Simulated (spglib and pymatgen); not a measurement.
```yaml
crystal:
  lattice:
    - [6.90574, 0.00000, 0.00000]
    - [0.91344, 7.20037, 0.00000]
    - [1.29366, 0.68614, 7.70762]
  atoms:
    - { symbol: Na, position: [0.46560, 0.36870, 0.34230] }
    - { symbol: Na, position: [0.53440, 0.63130, 0.65770] }
    - { symbol: Sr, position: [0.01120, 0.73230, 0.64310] }
    - { symbol: Sr, position: [0.98880, 0.26770, 0.35690] }
    - { symbol: P, position: [0.83400, 0.78920, 0.27160] }
    - { symbol: P, position: [0.16600, 0.21080, 0.72840] }
    - { symbol: P, position: [0.79870, 0.33560, 0.94330] }
    - { symbol: P, position: [0.20130, 0.66440, 0.05670] }
    - { symbol: P, position: [0.60290, 0.12010, 0.72480] }
    - { symbol: P, position: [0.39710, 0.87990, 0.27520] }
    - { symbol: O, position: [0.08800, 0.05530, 0.65750] }
    - { symbol: O, position: [0.91200, 0.94470, 0.34250] }
    - { symbol: O, position: [0.36850, 0.14730, 0.80130] }
    - { symbol: O, position: [0.63150, 0.85270, 0.19870] }
    - { symbol: O, position: [0.17880, 0.38460, 0.60290] }
    - { symbol: O, position: [0.82120, 0.61540, 0.39710] }
    - { symbol: O, position: [0.03170, 0.25310, 0.91220] }
    - { symbol: O, position: [0.96830, 0.74690, 0.08780] }
    - { symbol: O, position: [0.74910, 0.34260, 0.13590] }
    - { symbol: O, position: [0.25090, 0.65740, 0.86410] }
    - { symbol: O, position: [0.77180, 0.50870, 0.82310] }
    - { symbol: O, position: [0.22820, 0.49130, 0.17690] }
    - { symbol: O, position: [0.68750, 0.17090, 0.89270] }
    - { symbol: O, position: [0.31250, 0.82910, 0.10730] }
    - { symbol: O, position: [0.64680, 0.26400, 0.57400] }
    - { symbol: O, position: [0.35320, 0.73600, 0.42600] }
    - { symbol: O, position: [0.66260, 0.91750, 0.70390] }
    - { symbol: O, position: [0.33740, 0.08250, 0.29610] }
```

Convert this structure to an XYZ file.


```xyz
28
Lattice="6.9057 0.0000 0.0000 0.9134 7.2004 0.0000 1.2937 0.6861 7.7076" Properties=species:S:1:pos:R:3 pbc="T T T"
Na     3.9949     2.8896     2.6383
Na     5.1179     4.9969     5.0693
Sr     1.5782     5.7141     4.9568
Sr     7.5346     2.1724     2.7508
P      6.8316     5.8689     2.0934
P      2.2812     2.0176     5.6142
P      7.0425     3.0637     7.2706
P      2.0704     4.8228     0.4370
P      5.2108     1.3621     5.5865
P      3.9020     6.5244     2.1211
O      1.5088     0.8493     5.0678
O      7.6040     7.0372     2.6399
O      3.7159     1.6104     6.1761
O      5.3969     6.2761     1.5315
O      2.3660     3.1829     4.6469
O      6.7468     4.7036     3.0607
O      1.6302     2.4483     7.0309
O      7.4827     5.4382     0.6767
O      5.6618     2.5601     1.0475
O      3.4510     5.3264     6.6602
O      6.8593     4.2276     6.3441
O      2.2535     3.6589     1.3635
O      6.0587     1.8431     6.8806
O      3.0542     6.0435     0.8270
O      5.4503     2.2947     4.4242
O      3.6625     5.5918     3.2834
O      6.3244     7.0893     5.4254
O      2.7884     0.7972     2.2822
```

The structure is the DFT-relaxed one (GGA, GGA+U or r2SCAN) of Materials Project entry mp-1020657. By spglib and pymatgen, symprec 0.01 Å.
